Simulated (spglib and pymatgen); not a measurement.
Space group Cmcm (No. 63); a = 4.051 Å, b = 16.364 Å, c = 4.002 Å, α = 90.00°, β = 90.00°, γ = 90.00°

```json
[
 {"atom": "Ce", "site": "4c", "symmetry": "m2m", "x": "0.0000", "y": "0.1097", "z": "0.7500"},
 {"atom": "Co", "site": "4c", "symmetry": "m2m", "x": "0.0000", "y": "0.6784", "z": "0.2500"},
 {"atom": "Si", "site": "4c", "symmetry": "m2m", "x": "0.0000", "y": "0.2496", "z": "0.2500"},
 {"atom": "Si", "site": "4c", "symmetry": "m2m", "x": "0.0000", "y": "0.5410", "z": "0.2500"}
]
```

Q: List the spots of the zero-order Laue zone for the beam along [001].

A: one of each Friedel pair, out to 0.51 1/Å (kinematic intensities, thin crystal, no double diffraction; above 0.5 % of the strongest):

```
hkl     g (1/Å)  d (Å)  I (%)
------  -------  -----  -----
020       0.122  8.182    1.8
040       0.244  4.091     14
110       0.254  3.932    2.4
1 -1 0    0.254  3.932    2.4
130       0.308  3.252    3.6
1 -3 0    0.308  3.252    3.6
060       0.367  2.727    7.6
150       0.393  2.546     66
1 -5 0    0.393  2.546     66
080       0.489  2.045    4.1
200       0.494  2.025    100
170       0.494  2.025    0.7
1 -7 0    0.494  2.025    0.7
220       0.509  1.966    0.6
2 -2 0    0.509  1.966    0.6
```

The structure is the DFT-relaxed one (GGA, GGA+U or r2SCAN) of Materials Project entry mp-7095. (spglib and pymatgen; tolerance 0.01 Å.)
